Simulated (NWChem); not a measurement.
System meant: C₂H₃FOSi; SMILES F[Si@H]1C=CO1

Here is an NWChem input.

```
start job
memory heap 200 mb stack 900 mb global 1100 mb
geometry units angstroms noautosym nocenter noautoz
  F     -0.045941     1.853986    -0.487164
  Si    -0.089911     0.488304     0.399505
  C     -1.091204    -0.960072    -0.121875
  C      0.133506    -1.536260    -0.299725
  O      1.168292    -0.640120    -0.072220
  H      0.034845     0.912380     1.825413
  H     -2.087316    -1.403681    -0.212012
  H      0.433275    -2.567904    -0.562095
end
basis spherical
  * library def2-svp
end
dft
  xc m06-l
  iterations 150
end
property
  shielding
end
task dft property
```

End of the output:

```
 Vector   26  Occ=0.000000D+00  E= 4.433709D-02
              MO Center=  3.6D-01,  5.3D-01,  4.7D-01, r^2= 3.8D+00
   Bfn.  Coefficient  Atom+Function         Bfn.  Coefficient  Atom+Function
  ----- ------------  ---------------      ----- ------------  ---------------
    18      0.851855  2 Si s                 76     -0.828217  6 H  s
    17      0.529793  2 Si s                 26      0.479804  2 Si py
    25      0.439680  2 Si px                86     -0.441238  8 H  s
     3     -0.368664  1 F  s                 63     -0.348502  5 O  s
    16      0.283161  2 Si s                 49      0.232888  4 C  s

 center of mass
 --------------
 x =   0.04565569 y =   0.11772189 z =  -0.06789279

 moments of inertia (a.u.)
 ------------------
         503.341743962084          10.604869051100           1.681289141324
          10.604869051100         196.582971399566           1.421191877798
           1.681289141324           1.421191877798         600.509421470109

     Multipole analysis of the density
     ---------------------------------

     L   x y z        total         alpha         beta         nuclear
     -   - - -        -----         -----         ----         -------
     0   0 0 0     -0.000000    -23.000000    -23.000000     46.000000

     1   1 0 0     -0.479680     -0.531547     -0.531547      0.583413
     1   0 1 0     -0.494063     -0.590936     -0.590936      0.687809
     1   0 0 1      0.344173      0.972820      0.972820     -1.601467

     2   2 0 0    -26.329591    -53.961617    -53.961617     81.593642
     2   1 1 0      0.401492      1.021521      1.021521     -1.641550
     2   1 0 1     -0.127513      0.214769      0.214769     -0.557052
     2   0 2 0    -25.013987   -131.493899   -131.493899    237.973810
     2   0 1 1      1.905552     -2.338775     -2.338775      6.583101
     2   0 0 2    -26.256204    -28.721704    -28.721704     31.187205

          -----------------------------------------
          Chemical Shielding Tensors (GIAO, in ppm)
          -----------------------------------------

 ------------------------------------------------------------------------
  xm06: d2 not coded                    0
 ------------------------------------------------------------------------
 ------------------------------------------------------------------------
  current input line :
    23: task dft property
 ------------------------------------------------------------------------
 ------------------------------------------------------------------------
 This error has not yet been assigned to a category
 ------------------------------------------------------------------------
 For more information see the NWChem manual at https://nwchemgit.github.io

0: xm06: d2 not coded:Received an Error in Communication
```

### Question
Can this run be used? If not, why, and what is the fix?

### Answer
The run crashed. Cause: this functional's second derivatives, which shieldings need, aren't coded here; the fix takes a hybrid GGA instead. This input runs:
```
start job
memory heap 200 mb stack 900 mb global 1100 mb
geometry units angstroms noautosym nocenter noautoz
  F     -0.045941     1.853986    -0.487164
  Si    -0.089911     0.488304     0.399505
  C     -1.091204    -0.960072    -0.121875
  C      0.133506    -1.536260    -0.299725
  O      1.168292    -0.640120    -0.072220
  H      0.034845     0.912380     1.825413
  H     -2.087316    -1.403681    -0.212012
  H      0.433275    -2.567904    -0.562095
end
basis spherical
  F library def2-svp
  Si library def2-svp
  C library def2-svp
  O library def2-svp
  H library def2-svp
end
dft
  xc pbe0
  iterations 150
end
property
  shielding
end
task dft property
```
It converges to -541.94214 Ha (PBE0/def2-SVP, GIAO).
